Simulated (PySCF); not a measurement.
Gas-phase reaction: SiCl2 + HCl → SiHCl3

Energies from PySCF, thermal terms from the rigid-rotor harmonic-oscillator model, ideal gas at 1 bar. The comparison is the NASA 1993 polynomial table, which mixes measured and estimated data. † marks an energy on the PBE0/def2-TZVP geometry and frequencies. All species are closed-shell singlets. The table's entry may be an old estimate for SiCl2, SiHCl3 (not checked at source).

BLYP/def2-TZVP† gives ΔH°(298 K) = -187.9 kJ.

Question: What does M06-2X/def2-TZVP† give, and where does the table lie?

Answer: M06-2X/def2-TZVP†: -232.2 kJ. Table: -235.3 kJ.
